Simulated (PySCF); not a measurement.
Gas-phase reaction: SiH2(NH2)2 ⇌ 2 NH + SiH4

Computed with PySCF (xtb for GFN2) and rigid-rotor harmonic-oscillator thermochemistry at 1 bar. † marks an energy on the PBE0/def2-TZVP geometry and frequencies; other levels use their own. MP2 freezes the core. Open shells (unrestricted): NH (multiplicity 3); the rest are closed-shell singlets. GFN2 has no spin-polarisation term. No R ln 2 is added for the mirror-image form of SiH2(NH2)2. SiH2(NH2)2: computed as isolated molecules; such fragments, hydroxides, amides, oligomers or adducts are transient or little studied in the gas. MP2 isn't extrapolated to the basis-set limit; its ΔH°(298 K) is 848.4 kJ in def2-SVP and 924.5 kJ in def2-TZVPP. The harmonic model lacks anharmonicity and excited electronic states, which grow with temperature; levels with a mode under 35 cm⁻¹ are left out. Internal rotation in SiH2(NH2)2 is treated as a harmonic vibration of one conformer, which makes the entropy rough.

```json
[
 {"level": "GFN2-xTB", "ΔE electronic, kJ": "1293", "ΔH°(298 K), kJ": "1246", "ΔS°(298 K), J/K": "278", "ΔG°(1000 K), kJ": "967"},
 {"level": "HF/def2-TZVP†", "ΔE electronic, kJ": "585", "ΔH°(298 K), kJ": "535", "ΔS°(298 K), J/K": "277", "ΔG°(1000 K), kJ": "258"},
 {"level": "MP2/def2-TZVPP†", "ΔE electronic, kJ": "974", "ΔH°(298 K), kJ": "924", "ΔS°(298 K), J/K": "277", "ΔG°(1000 K), kJ": "647"},
 {"level": "PBE0/def2-TZVP", "ΔE electronic, kJ": "924", "ΔH°(298 K), kJ": "874", "ΔS°(298 K), J/K": "277", "ΔG°(1000 K), kJ": "596"},
 {"level": "r2SCAN/def2-TZVP†", "ΔE electronic, kJ": "917", "ΔH°(298 K), kJ": "867", "ΔS°(298 K), J/K": "277", "ΔG°(1000 K), kJ": "589"}
]
```
ΔH° is lowest at HF/def2-TZVP† and highest at GFN2-xTB. No reference value is set beside these.
